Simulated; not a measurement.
# Habitual settings against a tight run: MgCd₂ (P1, 6 atoms in the cell)

Self-consistent single point.

```yaml
crystal:
  lattice:
    - [3.15254, 0.00000, 0.00000]
    - [-1.57627, 2.73018, 0.00000]
    - [0.00000, 0.00000, 15.67307]
  atoms:
    - { symbol: Mg, position: [0.70187, 0.31835, 0.24553] }
    - { symbol: Mg, position: [0.32303, 0.66776, 0.75542] }
    - { symbol: Cd, position: [0.35790, 0.69591, 0.41382] }
    - { symbol: Cd, position: [0.64430, 0.30145, 0.58127] }
    - { symbol: Cd, position: [0.66014, 0.33651, 0.91755] }
    - { symbol: Cd, position: [0.31276, 0.68002, 0.08642] }
```

Computed with PBEsol, PAW files made with PBE (plane waves).

Base settings: basis.ecutwfc = 420 eV; kpoints.mp_grid.grid = 9 9 2; hamiltonian.xc = pbesol; hamiltonian.pseudopotentials = {kind: paw} (the program's default PAW files); scf.occupations.method = methfessel_paxton; scf.occupations.width = 0.1 eV.

Tight run (finer mesh or higher cutoff; not a proven limit): basis.ecutwfc: 420 eV → 590 eV; kpoints.mp_grid.grid: 9 9 2 → 13 13 3; scf.convergence.dr2_threshold: default (1e-07 eV) → 1e-09 eV. It gave Fermi level (on the code's own zero) 11.15 eV; pressure -2.80 GPa; largest force (vector length) 0.196 eV/Å.

Quick runs, as changes from the base:
- A: the base itself
- B: kpoints.mp_grid.grid: 9 9 2 → 4 4 4; scf.occupations.method: methfessel_paxton → cold; scf.occupations.width: 0.1 eV → 0.2 eV
- C: basis.ecutwfc: 420 eV → 250 eV; kpoints.mp_grid.grid: 9 9 2 → 6 6 6; hamiltonian.xc: pbesol → lda; scf.occupations.method: methfessel_paxton → cold; scf.occupations.width: 0.1 eV → 0.136 eV [LDA (PW92)]
- D: basis.ecutwfc: 420 eV → 210 eV; kpoints.mp_grid.grid: 9 9 2 → 4 4 4; scf.occupations.width: 0.1 eV → 0.272 eV; kpoints.mp_grid.shift: default → 0.5 0.5 0.5; scf.convergence.dr2_threshold: default (1e-07 eV) → 0.0001 eV
- E: basis.ecutwfc: 420 eV → 335 eV; kpoints.mp_grid.grid: 9 9 2 → 6 6 6; scf.occupations.method: methfessel_paxton → cold; scf.occupations.width: 0.1 eV → 0.5 eV

Energies are extrapolated to zero smearing width, which holds to low order in the width alone.

Dashes: energy of C, another energy zero.

† marks runs with another functional, U, potentials or spin treatment: their distance from the tight run is not a convergence error alone.

The count of work is k-points × plane waves × bands × iterations; it is no time. 

Pressures in the table are the program's without its Pulay estimate, at a fixed set of plane waves; the tight run's value above holds the estimate.

The starting cell comes from a database of computed structures (which also holds hypothetical and non-ambient phases and stackings), without a prior relaxation at this level. Its atoms were displaced at random from the sites of space group no. 194.

```tsv
run	energy less tight (meV/atom)	pressure less tight (GPa)	largest miss in a force vector (eV/Å)	count of work / tight
A	9.9	-0.10	0.031	0.15
B	-101.8	-0.14	0.113	0.078
C†	–	-40.73	0.054	0.090
D	4036.4	-163.80	0.155	0.012
E	42.3	-0.37	0.076	0.15
```

Among the runs at the tight run's level, the energy misses run from 9.9 to 4036.4 meV/atom.

Left out of this page: 1 run of the series outside the window shown, repeating another row's setting, or not comparable.

Keys are those of the program.
